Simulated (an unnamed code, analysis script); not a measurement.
**Free-standing square Co monolayer, spacing 2.375 Å: energy and field at fixed moment, checked by hand**

For a free-standing square Co monolayer, spacing 2.375 Å, rebuild E(M) from the holding fields alone, and find where a free run should settle.

Program: the unnamed code. Level of theory: PBE, PAW set soft_1. Results are calculated unless marked as measured.

## (1) Starting point

The cell holds 1 atom: 1 Co. Its edges and angles: a = 2.375 Å, b = 2.375 Å, c = 14.000 Å, α = 90.0°, β = 90.0°, γ = 90.0°. An idealised lattice of chosen spacing, in vacuum. Vacuum lies along c.

## (2) One of the runs

File input.yaml:

```yaml
crystal:
  lattice:
    - [2.375, 0.0, 0.0]
    - [0.0, 2.375, 0.0]
    - [0.0, 0.0, 14.0]
  atoms:
    - { symbol: Co, position: [0.0, 0.0, 0.5], spin: 0.236 }
magnetization:
  spin_polarized: true
  initial_magnetization: 0.236
  spin_locking: { lock_magnetization: hard }
kpoints:
  mp_grid: { grid: [23, 23, 1] }
hamiltonian:
  xc: pbe
  pseudopotentials: { kind: paw, paw: { folder: soft_1 } }
scf:
  occupations: { method: fermi_dirac, width: 0.1 }
  max_iter: 120
  convergence: { dr2_threshold: 1.0e-08 }
  lower_state_search: "off"
basis:
  ecutwfc: 420.0
```

Run with:

```
$ dft run input.yaml --threads 1 --pin off --max-ram 2560MiB --backend cpu --events-out ev --progress --plain --runs-dir out
```

Numbers of over 12 decimals in the logs are rounded to 6 here.

Log:

```text
Engine: dft, aarch64-unknown-linux-gnu
Pseudopotentials: kind: paw
Pseudopotential: Co, paw, valence charge 17, recommended cutoff 420 eV (normal), soft_1/Co.paw
Functional definition: PBE
  parameter kappa = 0.804
  parameter beta = 0.066725
  exchange = pbe_x(kappa = kappa, mu = beta*pi^2/3)
  correlation = pbe_c(beta = beta)
Crystal: 1 atoms, lattice volume = 78.969 Å³
[...]
E_nonlocal   = 439.166818
  E_hartree    = 5546.377765
  E_xc         = -88.698642
  E_vxc        = -113.842575  (∫ρ·V_xc dr)
  E_paw        = -1575.298968  (= ΣΔE_a)
  E_vpaw       = -561.406508  (= ΣTr[D̂ρ^β])
  E_aug_tail   = -0.000017  (compensation charges beyond the density's cutoff)
  E_ewald      = 1991.113677
  E_smearing   = -0.139519  (= −TS)
  E_closure    = 0.000000  (closes the sum)
  Σ components = -5123.900635   (vs F -5123.900635, Δ=0.00e0)
[key lines of the parts left out:]
SCF converged after 24 iterations
Magnetization: 0.2360 μB (8.6180 up, 8.3820 down)
Free energy (F): -5123.900635 eV
Fermi energy:    -1.896806 (↑ -1.995344, ↓ -1.798267) eV
```

It took 14 s on 1 thread of Arm Neoverse V2, shared host; peak memory 0.41 GiB.

## (3) The table

The runs differ in the fixed total moment M alone. Energies count from a run without spin. The field is B = (E_F↑ − E_F↓)/2μB.

| M (μB a cell) | E (meV a cell) | B (T) |
| --- | --- | --- |
| 0.236 | -16.59 | -1702 |
| 0.472 | -49.15 | -3062 |
| 0.708 | -105.31 | -3977 |
| 0.944 | -171.15 | -5575 |
| 1.18 | -255.57 | -6718 |
| 1.417 | -352.62 | -7279 |
| 1.653 | -446.00 | -5822 |
| 1.889 | ? | -2166 |
| 2.125 | -493.99 | 3974 |
| 2.361 | -400.29 | 9588 |
| 2.597 | -235.22 | 14672 |

Wanted: E at M = 1.889 μB.

## (4) The relation

Moving δN electrons from the down to the up channel costs (E_F↑ − E_F↓) δN and raises M by 2 μB δN, so dE/dM = (E_F↑ − E_F↓)/2μB = B, and one tesla is 0.05788 meV per μB. Between neighbours the trapezoid rule gives ΔE ≈ ½ (B₁ + B₂) ΔM × 0.05788:

| from M | to M | ΔE by the rule (meV) | ΔE of the runs (meV) |
| --- | --- | --- | --- |
| 0.236 | 0.472 | -32.54 | -32.57 |
| 0.472 | 0.708 | -48.08 | -56.15 |
| 0.708 | 0.944 | -65.24 | -65.84 |
| 0.944 | 1.18 | -83.96 | -84.42 |
| 1.18 | 1.417 | -96.01 | -97.05 |
| 1.417 | 1.653 | -89.48 | -93.38 |
| 1.653 | 1.889 | -54.56 | ? |
| 1.889 | 2.125 | 12.35 | ? |
| 2.125 | 2.361 | 92.63 | 93.69 |
| 2.361 | 2.597 | 165.70 | 165.08 |

So E(1.889) ≈ -446.00 + ½ × (-5822 + -2166) × 0.236 × 0.05788 = -500.6 meV.

## (5) Where the field vanishes

B changes sign from negative to positive between 1.889 and 2.125 μB, a minimum of E. Linear interpolation puts B = 0 at M = 1.889 + 2166 × 0.236 / 6141 = 1.97 μB.

## (6) Results

| Property | Result |
| --- | --- |
| predicted energy | -501 meV |
| computed energy | -501 meV |
| moment at B = 0, by hand and by a free run | 1.97 and 2.00 μB |

What this shows: The rule predicts -500.6 meV, and the run gave -501.2 meV; the trapezoid rule takes B as linear between the points. A free run settled at 2.00 μB, against 1.97 μB by hand. Only parallel starts were used; spin–orbit coupling and spin fluctuations are left out. Energies are free energies at a smearing of 0.1 eV, and with partly filled levels differences shift, at times strongly, as the smearing goes to zero. The cell was taken as built, with atoms unrelaxed. In doubt: the program's search for lower states was switched off, so a lower magnetic state than those reached may exist.

[Logs and program files are shortened in this print: banners, set-up blocks, solver, clock and traceback lines can be left out without a mark of their own.]

[Logs are printed without paths, hosts, clocks, repeated set-up lines and the standing remarks that a program may print on its own settings, such as how far it seeks lower states.]

[Hosts, paths, dates, database ids (printed as entryN), source tags and the programs' standing remarks are cut or masked in the printed files.]
